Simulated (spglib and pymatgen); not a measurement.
Space group P2₁/m (No. 11); a = 6.060 Å, b = 7.010 Å, c = 9.940 Å, α = γ = 90.00°, β = 97.04°

```tsv
atom	site	symmetry	x	y	z
K	4f	1	0.2483	0.5109	0.2240
Sb	2e	m	0.8095	0.2500	0.3794
P	2e	m	0.2567	0.2500	0.5907
C	2e	m	0.7185	0.2500	0.1054
O	2e	m	0.2828	0.7500	0.0200
O	2e	m	0.9150	0.2500	0.1876
O	2e	m	0.5460	0.2500	0.1718
O	4f	1	0.1586	0.0704	0.6564
O	2e	m	0.1594	0.2500	0.4327
O	2e	m	0.5091	0.2500	0.6020
```

Problem. Decompose the zone-centre vibrations into irreducible representations and say which are IR or Raman active.

Solution. Point group 2/m, 24 atoms in the primitive cell, 72 modes. Γ = 22Ag + 14Bg + 14Au + 22Bu. Acoustic: Au + 2Bu. IR active: 13Au + 20Bu. Raman active: 22Ag + 14Bg. Silent: none. (Labels as in phonopy's character tables, standard setting.)

Coordinates from mp-756981 of the Materials Project (computed, not measured). Worked out with spglib and pymatgen to 0.01 Å.
